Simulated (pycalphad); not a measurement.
CALPHAD calculation (pycalphad, COST 507 light-alloy database (1999)), 1 atm. These are 1990s assessments: newer ones move some temperatures and phases.

Molar enthalpy of Al-1.455Sn-2.757Zn (wt.%) in equilibrium (SER reference):

```
T (°C)  H (kJ/mol)           phases
------  ----------  ---------------
827          34.27           LIQUID
787          33.00           LIQUID
747          31.73           LIQUID
707          30.46           LIQUID
687          29.83           LIQUID
667          29.19           LIQUID
627          17.87  FCC_A1 + LIQUID
587          16.07  FCC_A1 + LIQUID
547          14.73  FCC_A1 + LIQUID
507          13.47  FCC_A1 + LIQUID
467          12.24  FCC_A1 + LIQUID
427          11.05  FCC_A1 + LIQUID
387           9.87  FCC_A1 + LIQUID
347           8.72  FCC_A1 + LIQUID
307           7.59  FCC_A1 + LIQUID
267           6.48  FCC_A1 + LIQUID
227           5.39  FCC_A1 + LIQUID
207           4.82  FCC_A1 + BCT_A5
187           4.29  FCC_A1 + BCT_A5
147           3.24  FCC_A1 + BCT_A5
107           2.20  FCC_A1 + BCT_A5
```

Cooling from 667 °C to 207 °C, across the freezing range, releases 24.4 kJ/mol, or 878 J/g. The slope is 32 J/(mol K) in the liquid and 27 J/(mol K) just below the solidus, where it includes any heat of precipitation. Liquidus 654 °C, solidus 221 °C. Changes were sought between steps of 20 K, so a narrower field can be missed.

FCC_A1 is fcc; BCT_A5 is bct (Sn).
